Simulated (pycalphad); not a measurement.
An equivalent pycalphad script:

```python
from pycalphad import Database, equilibrium, calculate, variables as v
import numpy as np
db = Database('COST507.tdb')
comps = ['MN', 'CR', 'VA']
phases = ['BCC_A2', 'CBCC_A12', 'CR3MN5', 'CUB_A13', 'FCC_A1', 'HIGH_SIGMA', 'LIQUID', 'SIGMA']
eq = equilibrium(db, comps, phases, {v.X('CR'): 0.0172, v.T: np.arange(2400, 499, -75), v.P: 101325, v.N: 1}, output=['HM', 'SM'])
```

Source of the numbers: pycalphad with the COST 507 light-alloy database (1999); pressure 1 atm. No gas phase is included, though pure Mn would boil below 2400 K. The database dates from 1999; later assessments differ in places, in temperatures and in the compounds included. Phase fractions are per mole of atoms. Diffusion is slow at the low end, where real alloys seldom reach equilibrium.

Results at three of the temperatures:

```
T = 2025.00 K, P = 101325 Pa, N = 1 mol of atoms
G = -145118 J/mol, H = 86904 J/mol, S = 114.58 J/(mol K)  (SER reference)
chemical potentials (J/mol): Mn -144752, Cr -166051
phase             fraction      x(Mn)      x(Cr)
LIQUID              1.0000     0.9828     0.0172
```

```
T = 1950.00 K, P = 101325 Pa, N = 1 mol of atoms
G = -136592 J/mol, H = 83304 J/mol, S = 112.77 J/(mol K)  (SER reference)
chemical potentials (J/mol): Mn -136228, Cr -157379
phase             fraction      x(Mn)      x(Cr)
LIQUID              1.0000     0.9828     0.0172
```

```
T = 825.00 K, P = 101325 Pa, N = 1 mol of atoms
G = -36258 J/mol, H = 15936 J/mol, S = 63.27 J/(mol K)  (SER reference)
chemical potentials (J/mol): Mn -35821, Cr -61218
phase             fraction      x(Mn)      x(Cr)
CBCC_A12            1.0000     0.9828     0.0172
```

Changes of the phase set, refined by bisection:

```tsv
T (K)	phases above	phases below
1520.8	LIQUID	BCC_A2 + LIQUID
1520.5	BCC_A2 + LIQUID	BCC_A2
1380.3	BCC_A2	BCC_A2 + CUB_A13
1379.8	BCC_A2 + CUB_A13	CUB_A13
1021.4	CUB_A13	CBCC_A12 + CUB_A13
1006.1	CBCC_A12 + CUB_A13	CBCC_A12
```

BCC_A2 is bcc; CBCC_A12 is α-Mn; CUB_A13 is β-Mn.
